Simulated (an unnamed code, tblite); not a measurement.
Breaking a bond: C₁₀H₁₂Mo, singlet. The C2–H23 bond (C2 also carries C, C, Mo; H23 carries nothing else) is varied alone, starting from the PBE0/def2-SVP, def2 effective core potentials past Kr optimised geometry.

Methods: GFN2-xTB, 300 K electronic temperature (tblite); UKS-PBE0 = unnamed code with unrestricted PBE0/def2-SVP, def2 effective core potentials past Kr.

Energies relative to the lowest point of each curve near equilibrium, in kcal/mol; the last columns give the difference from UKS-PBE0:

```
R / Å  GFN2-xTB  UKS-PBE0  GFN2-xTB − UKS-PBE0
-----  --------  --------  -------------------
0.89       21.1      24.7                 -3.6
0.96        7.0       8.9                 -1.9
1.01        2.1       3.0                 -0.9
1.06        0.1       0.3                 -0.2
1.09        0.0       0.0                  0.0
1.13        0.8       0.7                  0.1
1.16        2.1       1.9                  0.1
1.23        6.3       6.6                 -0.3
1.30       11.9      13.1                 -1.1
1.43       23.9      27.6                 -3.7
1.60       40.7      48.2                 -7.6
1.80       59.3      71.2                -11.8
2.02       76.0      92.5                -16.6
2.27       89.8     106.1                -16.3
2.68      104.2     113.9                 -9.8
3.18      112.9     116.1                 -3.3
```

GFN2-xTB is furthest from UKS-PBE0 at 2.02 (-16.6 kcal/mol, below); its mean absolute difference over the points is 4.8 kcal/mol.

The unrestricted determinant behind UKS-PBE0 is spin-contaminated at 2.02 to 3.18 Å (<S²> up to 1.0, against 0.00 for a pure singlet).
